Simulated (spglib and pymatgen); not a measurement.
Total pair distribution g(r) of the ideal crystal, all pairs weighted alike, broadened by a Gaussian of σ = 0.08 Å:

(r (Å), g(r)): (1.3, 0.00); (1.4, 0.02); (1.5, 0.53); (1.6, 2.36); (1.7, 2.26); (1.8, 0.46); (1.9, 0.02); (2.0, 0.00); (2.1, 0.00); (2.2, 0.00); (2.3, 0.00); (2.4, 0.01); (2.5, 0.24); (2.6, 1.38); (2.7, 2.80); (2.8, 2.09); (2.9, 1.14); (3.0, 1.13); (3.1, 0.86); (3.2, 1.12); (3.3, 1.42); (3.4, 1.24); (3.5, 1.33); (3.6, 1.32); (3.7, 0.92); (3.8, 0.91); (3.9, 0.89); (4.0, 0.47); (4.1, 0.57); (4.2, 1.05); (4.3, 0.89); (4.4, 0.48); (4.5, 0.46); (4.6, 0.74); (4.7, 1.13); (4.8, 1.19); (4.9, 1.16); (5.0, 1.35); (5.1, 1.23); (5.2, 1.24); (5.3, 1.31); (5.4, 1.50); (5.5, 1.08); (5.6, 0.53); (5.7, 0.54); (5.8, 0.50); (5.9, 0.91); (6.0, 1.54)

Problem. Which structure gives this pair distribution?
A) K6ZnSe4, P6₃mc (No. 186), a = b = 10.1934 Å, c = 7.9039 Å, α = β = 90.00°, γ = 120.00°
B) K2SeO4, Pnma (No. 62), a = 7.6198 Å, b = 5.9688 Å, c = 10.4109 Å, α = β = γ = 90.00°
C) Ti(SeO3)2, P2₁/c (No. 14), a = 4.7643 Å, b = 8.3411 Å, c = 6.7997 Å, α = γ = 90.00°, β = 110.73°
D) CaSeO3, P2₁/c (No. 14), a = 6.3934 Å, b = 6.8062 Å, c = 8.1813 Å, α = γ = 90.00°, β = 127.02°

Solution. B, K2SeO4, Pnma (No. 62), a = 7.6198 Å, b = 5.9688 Å, c = 10.4109 Å, α = β = γ = 90.00°

Other candidates: Ti(SeO3)2, DFT-relaxed, Materials Project mp-29260; K6ZnSe4, DFT-relaxed, Materials Project mp-1147626; CaSeO3, DFT-relaxed, Materials Project mp-557997.

The structure is the DFT-relaxed one (GGA, GGA+U or r2SCAN) of Materials Project entry mp-5226. Analysis: spglib and pymatgen, 0.01 Å.
